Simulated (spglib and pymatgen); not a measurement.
Tb$_{2}$S$_{3}$ structure problem

An unreduced description of a crystal follows.

```cif
data_S12Tb8
_chemical_formula_sum 'S12 Tb8'
_space_group_name_H-M_alt 'P 1'
_space_group_IT_number 1
_cell_length_a 3.88129
_cell_length_b 10.66410
_cell_length_c 10.50308
_cell_angle_alpha 90.000
_cell_angle_beta 90.000
_cell_angle_gamma 90.000
loop_
_space_group_symop_operation_xyz
  'x, y, z'
loop_
_atom_site_label
_atom_site_type_symbol
_atom_site_fract_x
_atom_site_fract_y
_atom_site_fract_z
_atom_site_occupancy
S1 S 0.60246 0.55887 0.56265 1
S2 S 0.10246 0.83250 0.63198 1
S3 S 0.10246 0.66742 0.31405 1
S4 S 0.10246 0.16742 0.70333 1
S5 S 0.60246 0.90570 0.20333 1
S6 S 0.10246 0.01425 0.95473 1
S7 S 0.60246 0.74062 0.88540 1
S8 S 0.10246 0.51425 0.06265 1
S9 S 0.60246 0.40570 0.81405 1
S10 S 0.60246 0.24062 0.13198 1
S11 S 0.60246 0.05887 0.45473 1
S12 S 0.10246 0.33250 0.38540 1
Tb1 Tb 0.10246 0.59457 0.75441 1
Tb2 Tb 0.60246 0.79642 0.44558 1
Tb3 Tb 0.60246 0.47855 0.25441 1
Tb4 Tb 0.10246 0.77670 0.07180 1
Tb5 Tb 0.10246 0.27670 0.94558 1
Tb6 Tb 0.10246 0.09457 0.26297 1
Tb7 Tb 0.60246 0.29642 0.57180 1
Tb8 Tb 0.60246 0.97855 0.76297 1
```

**Question.** What is the symmetry of this crystal? Give space group, standard cell and sites.

**Answer.** Orthorhombic, point group mmm, Pearson symbol oP20; the primitive cell holds 20 atoms. Sites, in one of the equivalent choices of origin:

Space group Pnma (No. 62); a = 10.6641 Å, b = 3.8813 Å, c = 10.5031 Å, α = β = γ = 90.00°

| atom | site | symmetry | x | y | z |
|---|---|---|---|---|---|
| Tb | 4c | .m. | 0.1920 | 0.7500 | 0.0043 |
| Tb | 4c | .m. | 0.4901 | 0.2500 | 0.1869 |
| S | 4c | .m. | 0.2277 | 0.2500 | 0.1960 |
| S | 4c | .m. | 0.1191 | 0.7500 | 0.4446 |
| S | 4c | .m. | 0.0459 | 0.2500 | 0.8733 |

The structure is the DFT-relaxed one (GGA, GGA+U or r2SCAN) of Materials Project entry mp-9323. (spglib and pymatgen; tolerance 0.01 Å.)
